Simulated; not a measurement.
CF$_{3}$I, charge -1, doublet, at the geometry of the source list (a state made from the parent by changing its charge; the spin is typed, not shown lowest) (core potentials on I) (a gas-phase anion, which may not be bound at this level). Base run: HF/def2-SVP run with an electronic-structure code.

The program was given this input:
Input for the program:
```yaml
crystal:
  periodic: [false, false, false]
  atoms:
    - {symbol: F, position_ang: [-0.62700000, 1.20940000, -0.23420000]}
    - {symbol: C, position_ang: [-0.15310000, -0.00250000, -0.00660000]}
    - {symbol: F, position_ang: [-0.65910000, -0.44020000, 1.13240000]}
    - {symbol: F, position_ang: [-0.56270000, -0.79890000, -0.97750000]}
    - {symbol: I, position_ang: [2.00180000, 0.03230000, 0.08600000]}
basis:
  gaussian:
    orbitals: def2-SVP
hamiltonian:
  xc: hf
total_charge: -1
magnetization: {spin_polarized: true, initial_magnetization: 1}
```

The base run was repeated with changes; each row names its change, and settings that it needs were set with it.

| change | basis functions | E (Eh) | core-seconds (rough) |
|---|---|---|---|
| base | 82 | -632.51787 | 2 |
| basis = STO-3G | 47 | -7181.99465 | 1 |
| basis = 3-21G | 69 | -7222.15230 | 2 |
| basis = def2-SV(P) | 82 | -632.51787 | 2 |
| basis = def2-SVPD | (withheld) | (withheld) | 9 |
| basis = 6-311G** | (withheld) | (withheld) | 6 |
| basis = def2-TZVP | 174 | -632.96093 | 8 |
| basis = def2-TZVPP | 174 | -632.96093 | 5 |
| basis = def2-TZVPD | (withheld) | (withheld) | 40 |
| basis = def2-QZVPP | 310 | -632.97959 | 20 |
| basis = def2-QZVP | 310 | -632.97959 | 30 |

### Question
Fill in the missing entries.

### Answer

- basis = def2-SVPD, basis functions: 124
- basis = def2-SVPD, E (Eh): -632.55545
- basis = 6-311G**, basis functions: 134
- basis = 6-311G**, E (Eh): -7253.05170
- basis = def2-TZVPD, basis functions: 216
- basis = def2-TZVPD, E (Eh): -632.96833

Totals compare only among sets that treat the same electrons; sets with core potentials leave the core out.

A gas-phase anion may not be bound at this level; its values then depend on the basis.
